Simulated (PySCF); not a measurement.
C2H4BF, SMILES C=CBF at its CAM-B3LYP/def2-SVP optimised geometry (Å):

```
8

B     -1.3209     0.4878     0.0000
H     -1.9673    -0.5353    -0.0004
F     -1.9927     1.6285     0.0000
C      0.2232     0.4878     0.0000
C      0.8989    -0.6682    -0.0040
H      0.7837     1.4302     0.0023
H      1.9927    -0.7164    -0.0051
H      0.3720    -1.6285    -0.0066
```

Level of theory: CAM-B3LYP/def2-TZVP (PySCF). Cells within 0.4 Å of a nucleus heavier than hydrogen are left out (blank, or x).

Map of the electron localisation function on the plane z = 0.0 Å:

```
|00000000000000000000000000000|
|00000000000000000000000000000|
|00000000000000000000000000000|
|00000001110000000000000000000|
|00000123331000003441000000000|
|00012456653100048998400000000|
|00124678875100189999830000000|
|0014688x885100499999960000000|
|002578xxx85001699999960000000|
|002478xxx74114699999830000000|
|00135788873366699998500000000|
|000023565x06983x8974100000000|
|000000120xx398xxx541000000000|
|000002571xx498xx3742123431000|
|00026999942586579864689985000|
|00389999996333588x37999998200|
|0179999999710135xxx9999999400|
|0179999999700146xxx9999999400|
|00599999993004899658999998300|
|00289999970018999975799996100|
|00038999820049999973357762000|
|00001565200059999972112210000|
|00000000000059999961000000000|
|00000000000038999840000000000|
|00000000000004788510000000000|
|00000000000000122100000000000|
|00000000000000000000000000000|
|00000000000000000000000000000|
|00000000000000000000000000000|
```
Scale: ten equal steps from 0.000 (start of '0') to 1.00 (end of '9'), in the order '0123456789'; x runs from -4.00 to 4.00, y from -4.00 (bottom) to 4.00 (top).
